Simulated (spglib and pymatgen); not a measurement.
```
CELL_PARAMETERS angstrom
      5.25126     0.00000     0.00000
      0.58369     7.78458     0.00000
      2.38305     3.35549     6.93397
ATOMIC_POSITIONS crystal
  Tb 0.92200 0.74850 0.98270
  Tb 0.07800 0.25150 0.01730
  Co 0.00000 0.00000 0.50000
  Te 0.48890 0.72860 0.65780
  Te 0.51110 0.27140 0.34220
  S  0.23680 0.75370 0.25180
  S  0.76320 0.24630 0.74820
  O  0.10050 0.59170 0.25910
  O  0.89950 0.40830 0.74090
  O  0.13180 0.77450 0.43150
  O  0.86820 0.22550 0.56850
  O  0.52490 0.73020 0.21700
  O  0.47510 0.26980 0.78300
  O  0.18110 0.92380 0.08750
  O  0.81890 0.07620 0.91250
  O  0.25180 0.56120 0.89390
  O  0.74820 0.43880 0.10610
  O  0.72460 0.80720 0.75050
  O  0.27540 0.19280 0.24950
  O  0.25550 0.92480 0.66600
  O  0.74450 0.07520 0.33400
```

### Question
What is the symmetry of this crystal? Give space group, standard cell and sites.

### Answer
Triclinic, point group -1, Pearson symbol aP21; the primitive cell holds 21 atoms. Sites, in one of the equivalent choices of origin:

Space group P-1 (No. 2); a = 5.251 Å, b = 7.806 Å, c = 8.063 Å, α = 64.08°, β = 72.81°, γ = 85.71°

```
atom  site  symmetry       x       y       z
----  ----  --------  ------  ------  ------
Tb      2i         1  0.0780  0.2515  0.0173
Co      1b        -1  0.0000  0.0000  0.5000
Te      2i         1  0.5111  0.2714  0.3422
S       2i         1  0.2368  0.7537  0.2518
O       2i         1  0.1005  0.5917  0.2591
O       2i         1  0.1318  0.7745  0.4315
O       2i         1  0.5249  0.7302  0.2170
O       2i         1  0.1811  0.9238  0.0875
O       2i         1  0.7482  0.4388  0.1061
O       2i         1  0.2754  0.1928  0.2495
O       2i         1  0.7445  0.0752  0.3340
```

Coordinates from mp-1190385 of the Materials Project (computed, not measured). By spglib and pymatgen, symprec 0.01 Å.
